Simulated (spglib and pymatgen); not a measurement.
# RbRe3Br10 in C2/m

```cif
data_Br40Rb4Re12
_chemical_formula_sum 'Rb4 Re12 Br40'
_space_group_name_H-M_alt 'C2/m'
_space_group_IT_number 12
_space_group_name_Hall '-C 2y'
_cell_length_a 15.06513
_cell_length_b 10.97128
_cell_length_c 10.57033
_cell_angle_alpha 90.000
_cell_angle_beta 92.043
_cell_angle_gamma 90.000
loop_
_space_group_symop_operation_xyz
  'x, y, z'
  '-x, -y, -z'
  '-x, y, -z'
  'x, -y, z'
  'x+1/2, y+1/2, z'
  '-x+1/2, -y+1/2, -z'
  '-x+1/2, y+1/2, -z'
  'x+1/2, -y+1/2, z'
loop_
_atom_site_label
_atom_site_type_symbol
_atom_site_symmetry_multiplicity
_atom_site_Wyckoff_symbol
_atom_site_fract_x
_atom_site_fract_y
_atom_site_fract_z
_atom_site_occupancy
Rb1 Rb 4 g 0.00000 0.21580 0.00000 1
Re1 Re 8 j 0.20170 0.38920 0.37250 1
Re2 Re 4 i 0.26300 0.50000 0.19340 1
Br1 Br 8 j 0.05020 0.34170 0.29940 1
Br2 Br 4 i 0.07720 0.00000 0.74030 1
Br3 Br 4 i 0.15890 0.00000 0.03690 1
Br4 Br 8 j 0.26280 0.26630 0.18850 1
Br5 Br 8 j 0.16140 0.16030 0.49670 1
Br6 Br 4 i 0.35950 0.00000 0.43670 1
Br7 Br 4 i 0.13080 0.50000 0.04500 1
```

**Question.** How many optical modes are there at Γ, of which symmetry, and which show in IR and Raman spectra?

**Answer.** Point group 2/m, 28 atoms in the primitive cell, 84 modes. Γ = 23Ag + 19Bg + 18Au + 24Bu. Acoustic: Au + 2Bu. IR active: 17Au + 22Bu. Raman active: 23Ag + 19Bg. Silent: none. (Labels as in phonopy's character tables, standard setting.)

The structure is the DFT-relaxed one (GGA, GGA+U or r2SCAN) of Materials Project entry mp-582648. Analysis: spglib and pymatgen, 0.01 Å.
